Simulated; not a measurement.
# NMR shift of metallic TiRe from a Zeeman field

Aim: the contact shift that conduction electrons give to the nuclei of TiRe, and how far it is converged.

Method: DFT, PBE, plane-wave PAW, default files (PAW set soft_2), collinear spin, scalar-relativistic.

## 1. The starting structure

Symmetry: Pm-3m, No. 221, cubic system. Conventional cell: a = 3.118 Å, b = 3.118 Å, c = 3.118 Å, α = 90.00°, β = 90.00°, γ = 90.00°. Re has 8 Ti at 2.70 Å nearest. Nearest to Ti lie 8 Re at 2.70 Å. Farther neighbours are not listed.

The cell is an entry of the Crystallography Open Database; it need not be the form that is stable at ambient conditions.

## 2. The crystal in a Zeeman field

A field acting on the spins alone polarises the electrons at the Fermi level, and through exchange the cores. The spin density that this leaves at a nucleus gives the contact field (2μ₀/3) μB ρ_s, and its ratio to B is the isotropic contact shift K; the spin-dipolar anisotropy is not included. The field, 400 T, is far above laboratory fields so that the moment stands clear of numerical noise; it splits the spins by 46 meV, against a smearing of 100 meV. The net moment comes from states near the Fermi level, so the mesh must be dense.

input.yaml

```yaml
crystal:
  lattice:
    - [3.118, 0.0, 0.0]
    - [0.0, 3.118, 0.0]
    - [0.0, 0.0, 3.118]
  atoms:
    - { symbol: Re, position: [0.0, 0.0, 0.0] }
    - { symbol: Ti, position: [0.5, 0.5, 0.5] }
kpoints:
  mp_grid: { grid: [17, 17, 17] }
scf:
  lower_state_search: "off"
  occupations: { method: fermi_dirac, width: 0.1 }
  convergence: { dr2_threshold: 1.0e-10 }
hamiltonian:
  xc: pbe
output:
  efg:
    contact_densities: true
    quadrupole_moments_barn: { Re: 2.07, Ti: 0.302 }
  forces: true
  dos: { de: 0.02 }
  write_density: true
  write_potential: true
  elf: true
  volumetric_format: npy
magnetization:
  spin_polarized: true
  magnetic_field: 400
```

The run is started by

```sh
dft run input.yaml --threads 2 --pin off --max-ram 4096MiB --backend cpu --events-out ev --progress --plain --runs-dir out
```

Numbers of over 12 decimals in the logs are rounded to 6 here.

The log of the run:

```text
[a pick of lines, long numbers rounded; other set-up, energy and force rows are left out]
Functional definition: PBE
Basis set: ecut = 420 eV, 619 PW (Γ), exchange–correlation on 48×48×48 points (8 copies of the dense FFT grid, shifted against one another)
Symmetry: 48 space group operations
k-points: 165 of 4913
SCF iter   1: F=—  HF=-13369.156617 eV  |F-HF|=—  |Δ(HF+E_count)|=         —  Δρ=4.22e-2 (↑4.19e-2 ↓4.22e-2)  dr2=3.24e0  dr2_m=1.83e-4  M=0.038 μB ∫|m|=0.038 μB  β_m=1.00  ethr=3.10e-3  ⟨swp⟩=4.9  Hψ=26742  notcnv=0
preconditioner: auto → none  [metal: Δε(μ)=0.007 eV  Ē_g=6.931 eV  σ=0.100 eV  W_gap=0.02  n_scr=6 (ndim 8)  ℏωp=22.4 eV  f_vac=0.000  D(μ)=1.65/eV (n_scr^D=18)  sad-step TF]
SCF iter   2: F=—  HF=-13366.749391 eV  |F-HF|=—  |Δ(HF+E_count)|=    2.41e0  Δρ=5.99e-2 (↑5.01e-2 ↓5.99e-2)  dr2=7.69e-1  dr2_m=7.18e-1  M=2.339 μB ∫|m|=2.339 μB  ethr=3.10e-3  ⟨swp⟩=2.0  Hψ=11494  notcnv=0  defer=400
SCF iter   3: F=—  HF=-13368.384756 eV  |F-HF|=—  |Δ(HF+E_count)|=         —  Δρ=5.37e-2 (↑5.37e-2 ↓3.42e-2)  dr2=5.78e-1  dr2_m=4.21e-1  M=0.634 μB ∫|m|=0.635 μB  β_m=0.30  ethr=2.85e-3  ⟨swp⟩=1.1  Hψ=6619  notcnv=0  defer=400
SCF iter   4: F=—  HF=-13368.364862 eV  |F-HF|=—  |Δ(HF+E_count)|=   1.99e-2  Δρ=3.67e-2 (↑3.67e-2 ↓2.73e-2)  dr2=1.64e-1  dr2_m=2.44e-1  M=0.515 μB ∫|m|=0.515 μB  β_m=0.30  ethr=2.14e-3  ⟨swp⟩=2.0  Hψ=10131  notcnv=0  defer=400
SCF iter   5: F=—  HF=-13368.431479 eV  |F-HF|=—  |Δ(HF+E_count)|=   6.66e-2  Δρ=2.60e-2 (↑2.46e-2 ↓2.60e-2)  dr2=1.85e-1  dr2_m=1.45e-1  M=0.403 μB ∫|m|=0.404 μB  β_m=0.30  ethr=6.09e-4  ⟨swp⟩=2.2  Hψ=11188  notcnv=0  defer=392
SCF iter   6: F=—  HF=-13368.458283 eV  |F-HF|=—  |Δ(HF+E_count)|=   2.68e-2  Δρ=1.86e-2 (↑1.74e-2 ↓1.86e-2)  dr2=6.66e-3  dr2_m=8.53e-2  M=0.329 μB ∫|m|=0.330 μB  β_m=0.30  ethr=6.09e-4  ⟨swp⟩=2.0  Hψ=9137  notcnv=0  defer=375
SCF iter   7: F=—  HF=-13368.487327 eV  |F-HF|=—  |Δ(HF+E_count)|=   2.90e-2  Δρ=1.37e-2 (↑1.34e-2 ↓1.37e-2)  dr2=3.09e-4  dr2_m=5.08e-2  M=0.267 μB ∫|m|=0.268 μB  β_m=0.30  ethr=2.47e-5  ⟨swp⟩=1.5  Hψ=8785  notcnv=0  defer=367
SCF iter   8: F=—  HF=-13368.504386 eV  |F-HF|=—  |Δ(HF+E_count)|=   1.71e-2  Δρ=1.04e-2 (↑1.04e-2 ↓1.04e-2)  dr2=1.25e-5  dr2_m=3.02e-2  M=0.220 μB ∫|m|=0.221 μB  β_m=0.30  ethr=1.14e-6  ⟨swp⟩=2.2  Hψ=9928  notcnv=0  defer=367
SCF iter   9: F=—  HF=-13368.514824 eV  |F-HF|=—  |Δ(HF+E_count)|=   1.04e-2  Δρ=8.07e-3 (↑8.07e-3 ↓8.07e-3)  dr2=8.46e-6  dr2_m=1.81e-2  M=0.183 μB ∫|m|=0.184 μB  β_m=0.64  ethr=4.64e-8  ⟨swp⟩=2.0  Hψ=11234  notcnv=0  defer=367
SCF iter  10: F=—  HF=-13368.531694 eV  |F-HF|=—  |Δ(HF+E_count)|=   1.69e-2  Δρ=1.26e-3 (↑1.18e-3 ↓1.26e-3)  dr2=2.93e-3  dr2_m=3.86e-5  M=0.056 μB ∫|m|=0.056 μB  β_m=0.42  ethr=3.13e-8  ⟨swp⟩=3.0  Hψ=15717  notcnv=0  defer=367
[...]
SCF iter  12: F=—  HF=-13368.531429 eV  |F-HF|=—  |Δ(HF+E_count)|=   1.21e-4  Δρ=6.93e-4 (↑6.93e-4 ↓6.38e-4)  dr2=4.24e-4  dr2_m=6.87e-5  M=0.039 μB ∫|m|=0.039 μB  β_m=0.39  ethr=3.13e-8  ⟨swp⟩=2.0  Hψ=13851  notcnv=0  defer=22
SCF iter  13: F=—  HF=-13368.531443 eV  |F-HF|=—  |Δ(HF+E_count)|=   1.45e-5  Δρ=6.11e-4 (↑5.68e-4 ↓6.11e-4)  dr2=3.76e-4  dr2_m=4.91e-5  M=0.041 μB ∫|m|=0.041 μB  β_m=0.11  ethr=3.13e-8  ⟨swp⟩=2.3  Hψ=11465  notcnv=0  defer=22
SCF iter  14: F=—  HF=-13368.531419 eV  |F-HF|=—  |Δ(HF+E_count)|=   2.45e-5  Δρ=3.48e-4 (↑3.39e-4 ↓3.48e-4)  dr2=1.20e-5  dr2_m=3.13e-5  M=0.042 μB ∫|m|=0.042 μB  β_m=0.48  ethr=3.13e-8  ⟨swp⟩=2.0  Hψ=10210  notcnv=0  defer=22
SCF iter  15: F=—  HF=-13368.531454 eV  |F-HF|=—  |Δ(HF+E_count)|=   3.51e-5  Δρ=3.74e-5 (↑3.64e-5 ↓3.74e-5)  dr2=4.73e-8  dr2_m=3.70e-7  M=0.047 μB ∫|m|=0.047 μB  β_m=0.74  ethr=3.13e-8  ⟨swp⟩=2.3  Hψ=9178  notcnv=0  defer=22
SCF iter  16: F=—  HF=-13368.531453 eV  |F-HF|=—  |Δ(HF+E_count)|=   8.84e-7  Δρ=7.70e-6 (↑7.44e-6 ↓7.70e-6)  dr2=7.66e-10  dr2_m=1.57e-8  M=0.048 μB ∫|m|=0.048 μB  β_m=0.87  ethr=1.75e-10  ⟨swp⟩=2.0  Hψ=11171  notcnv=0  defer=22
SCF iter  17: F=—  HF=-13368.531453 eV  |F-HF|=—  |Δ(HF+E_count)|=   3.40e-8  Δρ=1.60e-6 (↑1.60e-6 ↓1.19e-6)  dr2=1.45e-9  dr2_m=2.53e-10  M=0.048 μB ∫|m|=0.048 μB  β_m=0.79  ethr=2.84e-12  ⟨swp⟩=3.0  Hψ=12360  notcnv=0  defer=22
SCF iter  18: F=—  HF=-13368.531453 eV  |F-HF|=—  |Δ(HF+E_count)|=  2.51e-10  Δρ=7.15e-7 (↑7.15e-7 ↓6.50e-7)  dr2=1.20e-10  dr2_m=9.84e-11  M=0.048 μB ∫|m|=0.048 μB  β_m=0.83  ethr=2.84e-12  ⟨swp⟩=2.0  Hψ=11081  notcnv=0  defer=22
SCF iter  19: F=-13368.531453 eV  HF=-13368.531453 eV  |F-HF|=1.09e-11  |Δ(HF+E_count)|=  6.18e-11  Δρ=3.16e-7 (↑2.28e-7 ↓3.16e-7)  dr2=4.75e-12  dr2_m=1.96e-11  M=0.048 μB ∫|m|=0.048 μB  β_m=0.91  ethr=1.00e-12  ⟨swp⟩=7.3  Hψ=27279  notcnv=0
SCF iter  20: F=-13368.531453 eV  HF=-13368.531453 eV  |F-HF|=1.82e-12  |Δ(HF+E_count)|=  2.55e-11  Δρ=5.63e-8 (↑5.63e-8 ↓5.60e-8)  dr2=3.73e-14  dr2_m=8.57e-13  M=0.048 μB ∫|m|=0.048 μB  β_m=0.96  ethr=1.00e-12  ⟨swp⟩=4.0  Hψ=24339  notcnv=0
SCF iter  21: F=-13368.531453 eV  HF=-13368.531453 eV  |F-HF|=1.82e-12  |Δ(HF+E_count)|=  3.64e-12  Δρ=3.93e-9 (↑3.93e-9 ↓3.59e-9)  dr2=1.91e-15  dr2_m=3.47e-15  M=0.048 μB ∫|m|=0.048 μB  ethr=1.00e-12  ⟨swp⟩=3.0  Hψ=21047  notcnv=0
SCF converged after 21 iterations
Magnetization: 0.0482 μB (13.5241 up, 13.4759 down)
Absolute magnetization: 0.0482 μB (∫|ρ↑−ρ↓|, with the PAW one-centre terms)
Per-site moments (μB) at R_I (Å): [(0.018132, 1.113860), (0.013975, 1.113860)]
Free energy (F): -13368.531453 eV
Fermi energy:    18.885883 eV
--- Forces (eV/Å), atoms counted from 1 ---
--- PAW observables at the nuclei: V_zz in 10²¹ V/m², potentials from the cell's mean, atoms counted from 1 ---
  atom   1  Re V_zz =    +0.000000   η = 0.0000   by run symmetry: forbidden   C_q = +0.0000 MHz
            electrostatic potential = -15136.180743 V   contact ρ = 9543555.291895 e/Å³   contact ρ_s (e/Å³): all electrons +0.070218, valence +0.104809
  atom   2  Ti V_zz =    +0.000000   η = 0.0000   by run symmetry: forbidden   C_q = +0.0000 MHz
            electrostatic potential = -2540.739435 V   contact ρ = 56790.938053 e/Å³   contact ρ_s (e/Å³): all electrons +0.033323, valence +0.053904
--- Band table (eV; the first three rows and the last of 330) ---
  k-point 0 ↑: bands = ["-60.2758", "-37.1947", "-22.1148", "-22.1148", "-22.1148", "-13.3698", "-13.3698", "-13.3698", "11.2198", "14.7009", "14.7009", "18.8289", "18.8289", "18.8289", "21.7710", "21.7710", "23.6028", "23.6028", "23.6028", "28.2755", "28.2755"]
  k-point 1 ↑: bands = ["-60.2755", "-37.1942", "-22.1205", "-22.1139", "-22.1139", "-13.3778", "-13.3701", "-13.3701", "11.2952", "14.7384", "14.7581", "18.8154", "18.8154", "18.8592", "21.6881", "21.8001", "23.4052", "23.4052", "23.5533", "28.0152", "28.5552"]
  k-point 2 ↑: bands = ["-60.2748", "-37.1928", "-22.1371", "-22.1114", "-22.1114", "-13.4010", "-13.3710", "-13.3710", "11.5169", "14.8498", "14.9236", "18.7782", "18.7782", "18.9491", "21.4486", "21.8842", "22.9243", "22.9243", "23.4087", "27.3356", "29.2804"]
  k-point 164 ↓: bands = ["-60.1995", "-37.0821", "-22.1995", "-22.1990", "-22.1990", "-13.5007", "-13.5007", "-13.4993", "16.3465", "16.3957", "16.3957", "18.2019", "18.2402", "18.2402", "21.9981", "21.9981", "22.6777", "22.6777", "26.7548", "29.0921", "29.2146"]
```

Elapsed: 21 s, on 2 threads of Arm Neoverse V1, shared host; peak memory 0.49 GiB; 35 s of CPU time.

The moment is 0.0482 μB a cell, a spin susceptibility of 33.7 × 10⁻⁶ emu per mole of atoms. With 7.769 T for 1 e/Å³:

```csv
site,nucleus,contact shift (ppm),from valence states,rest (mostly cores)
Re,187Re,1360,2040,-672
Ti,47Ti,647,1050,-400
```

The split depends on the files: semicore shells that they treat as valence count in the first part.

Spin density in the ac plane at fractional y = 0.000, with atoms of Re within 0.2 Å of it.

Values in units of 1e-3 e/Å³, 16 rows by 16 columns:
```
3.2 4.0 4.1 2.5 1.1 0.8 0.8 0.9 0.9 0.9 0.8 0.8 1.1 2.5 4.1 4.0
3.1 4.1 4.9 3.6 2.0 1.2 1.0 1.0 1.0 1.0 1.0 1.2 2.0 3.6 4.9 4.1
1.5 2.5 3.6 3.2 2.1 1.4 1.1 1.0 1.0 1.0 1.1 1.4 2.1 3.2 3.6 2.5
0.5 1.1 2.0 2.1 1.7 1.3 1.1 1.0 1.0 1.0 1.1 1.3 1.7 2.1 2.0 1.1
0.5 0.8 1.2 1.4 1.3 1.2 1.0 0.9 0.9 0.9 1.0 1.2 1.3 1.4 1.2 0.8
0.7 0.8 1.0 1.1 1.1 1.0 0.9 0.8 0.8 0.8 0.9 1.0 1.1 1.1 1.0 0.8
0.9 0.9 1.0 1.0 1.0 0.9 0.8 0.7 0.7 0.7 0.8 0.9 1.0 1.0 1.0 0.9
0.9 0.9 1.0 1.0 1.0 0.9 0.8 0.7 0.6 0.7 0.8 0.9 1.0 1.0 1.0 0.9
0.9 0.9 1.0 1.0 1.0 0.9 0.8 0.7 0.7 0.7 0.8 0.9 1.0 1.0 1.0 0.9
0.7 0.8 1.0 1.1 1.1 1.0 0.9 0.8 0.8 0.8 0.9 1.0 1.1 1.1 1.0 0.8
0.5 0.8 1.2 1.4 1.3 1.2 1.0 0.9 0.9 0.9 1.0 1.2 1.3 1.4 1.2 0.8
0.5 1.1 2.0 2.1 1.7 1.3 1.1 1.0 1.0 1.0 1.1 1.3 1.7 2.1 2.0 1.1
1.5 2.5 3.6 3.2 2.1 1.4 1.1 1.0 1.0 1.0 1.1 1.4 2.1 3.2 3.6 2.5
3.1 4.1 4.9 3.6 2.0 1.2 1.0 1.0 1.0 1.0 1.0 1.2 2.0 3.6 4.9 4.1
3.2 4.0 4.1 2.5 1.1 0.8 0.8 0.9 0.9 0.9 0.8 0.8 1.1 2.5 4.1 4.0
2.6 3.2 3.1 1.5 0.5 0.5 0.7 0.9 0.9 0.9 0.7 0.5 0.5 1.5 3.1 3.2
```
Columns run along a (3.1 Å), rows up along c (3.1 Å). Atoms in or near the plane, at fractional coordinates: Re at (0.00, 0.00).

## 3. Is the response linear?

The shift is a ratio that holds only while the moment grows in step with the field, so the field is doubled.

input.yaml, as its differences from that of step 2:

```diff
@@ -21,9 +21,4 @@
   forces: true
-  dos: { de: 0.02 }
-  write_density: true
-  write_potential: true
-  elf: true
-  volumetric_format: npy
 magnetization:
   spin_polarized: true
-  magnetic_field: 400
+  magnetic_field: 800
```

The log of the run:

```text
[a pick of lines, long numbers rounded; other set-up, energy and force rows are left out]
[...]
Basis set: ecut = 420 eV, 619 PW (Γ), exchange–correlation on 48×48×48 points (8 copies of the dense FFT grid, shifted against one another)
[... 1 set-up line left out ...]
k-points: 165 of 4913
[...]
SCF converged after 17 iterations
Magnetization: 0.0965 μB (13.5482 up, 13.4518 down)
Absolute magnetization: 0.0965 μB (∫|ρ↑−ρ↓|, with the PAW one-centre terms)
Per-site moments (μB) at R_I (Å): [(0.036340, 1.113860), (0.027902, 1.113860)]
Free energy (F): -13368.533128 eV
Fermi energy:    18.888736 eV
--- Forces (eV/Å), atoms counted from 1 ---
[...]
atom   1  Re V_zz =    -0.000000   η = 0.0000   by run symmetry: forbidden   C_q = -0.0000 MHz
[...]
atom   2  Ti V_zz =    +0.000000   η = 0.0000   by run symmetry: forbidden   C_q = +0.0000 MHz
[...]
```

Run time: 13 s. Hardware: 2 threads; peak memory 0.49 GiB.

The moment goes from 0.0482 to 0.0965 μB, a factor of 2.00, and the shift of Re from 1360 to 1360 ppm. The response is linear on all sites, to 3 % of the larger of shift and valence part or 3 ppm; the largest move is -2 ppm, on Ti.

## 4. How settled the numbers are

Each row names what differs in the settings from the first run, the PAW files staying the same unless named (PBE, default files (PAW set soft_2), mesh 17×17×17, fermi dirac smearing of 0.1 eV, cutoff 420 eV, 400 T). Shifts in ppm; times on 2 threads of Arm Neoverse V1, shared host.

```csv
run,time,χ_s (10⁻⁶ emu/mol),Re,Ti
first run,21 s,33.7,1360,647
mesh 6×6×6,4.7 s,29.7,-585,610
"r2SCAN, cutoff 500 eV",33 s,37.7,2690,898
50 T,18 s,33.6,1360,648
fermi dirac 0.15 eV,17 s,36.0,1420,594
fermi dirac 0.2 eV,18 s,36.8,1410,521
```

## 5. Results

```json
{
 "187Re contact shift": "1360 ppm",
 "47Ti contact shift": "647 ppm",
 "spin susceptibility": "33.7 × 10⁻⁶ emu per mole of atoms"
}
```

The spin part of the Knight shift is 1360 ppm on Re and 647 ppm on Ti in the first run. For its size, with shifts under 60 ppm counted as 60, Re moves most with the settings. Widening the smearing to 0.2 eV changes the shift of Re by +47 ppm. No row of the table has a finer mesh on this cell, so the value may still hold a sampling error; the coarser mesh 6×6×6 differs by -1948 ppm on Re. Another functional changes the shift of Re by +1326 ppm (r2SCAN, with its higher cutoff). Over the rows of this table on the first cell the shift spans -585 to 2690 ppm on Re and 521 to 898 ppm on Ti. On Re the runs differ even in sign. On Re the cores give a negative part that offsets part of the valence part, as is usual where d states carry the induced moment. On Ti the cores give a negative part that offsets part of the valence part, as is usual where d states carry the induced moment. 1 further run of this session (failed, refused or on trial settings) is not shown. The orbital shift is left out; on d- and f-block metals such as Re and Ti it can be large. Spin-orbit coupling is missing.

[Logs are printed without paths, hosts, clocks, repeated set-up lines and the standing remarks that a program may print on its own settings, such as how far it seeks lower states.]

[Hosts, paths, dates, database ids (printed as entryN), source tags and the programs' standing remarks are cut or masked in the printed files.]
